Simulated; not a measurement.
**Whose spectrum is this?**

Method: LDA, independent particles, without spin-orbit coupling, line width 0.1 eV (Gaussian); metals get a typed carrier damping. The response is along the first axis of the cell.

```
E (eV)  Im ε
  0.50  3.66
  1.00  5.55
  1.50  2.96
  2.00  1.14
  2.50  0.60
  3.00  0.32
  3.50  0.37
  4.00  0.49
  4.50  0.16
  5.00  0.28
  5.50  0.09
  6.00  0.06
  6.50  0.05
  7.00  0.02
  7.50  0.03
  8.00  0.01
  8.50  0.01
  9.00  0.01
  9.50  0.01
 10.00  0.01
 10.50  0.19
 11.00  0.63
 11.50  0.94
 12.00  1.78
 12.50  1.58
 13.00  0.92
 13.50  1.57
```

Question: All candidates were run at this level. Which one is shown?
A. CsPbBr3 (Pm-3m)
B. Cs2TiF6 (P-3m1)
C. Cs (Im-3m)

Answer: C. Cs (Im-3m): a metal, with a Drude term, main peak of the conductivity above 1 eV at 12.22 eV. The others: CsPbBr3 (Pm-3m), least direct gap 1.38 eV, ε∞ = 5.48 along the first axis, strongest peak along the first axis at 3.78 eV; Cs2TiF6 (P-3m1), least direct gap 5.11 eV, ε∞ = 2.84 along the first axis, strongest peak along the first axis at 5.74 eV.

Wall times in the study that this comes from, which may hold more runs than are used here (cutoff 420 eV), on shared hosts:

| run | level | formula | atoms | k-mesh | dense mesh | hardware | wall time |
| --- | --- | --- | --- | --- | --- | --- | --- |
| SCF and bands | LDA | Cs | 1 | 6×6×6 | – | 4 threads of Intel Xeon at 2.50GHz (Skylake/Cascade Lake) | 2.4 s |
| SCF and optical response | LDA | Cs | 1 | 7×7×7 | 10×10×10 | 4 threads of Intel Xeon at 2.50GHz (Skylake/Cascade Lake) | 27 s |
| SCF and bands | PBE | CsPbBr3 | 5 | 4×4×4 | – | 4 threads of Arm Neoverse V1 | 4.1 s |
| SCF and optical response | LDA | CsPbBr3 | 5 | 4×4×4 | 4×4×4 | 4 threads of Arm Neoverse V1 | 24 s |
| SCF and bands | PBE | Cs2TiF6 | 9 | 4×4×5 | – | 4 threads of Intel Xeon 6975P-C (Granite Rapids) | 2.6 s |
| SCF and optical response | LDA | Cs2TiF6 | 9 | 4×4×5 | 6×6×4 | 4 threads of Intel Xeon 6975P-C (Granite Rapids) | 38 s |

[Logs are printed without paths, hosts, clocks, repeated set-up lines and the standing remarks that a program may print on its own settings, such as how far it seeks lower states.]
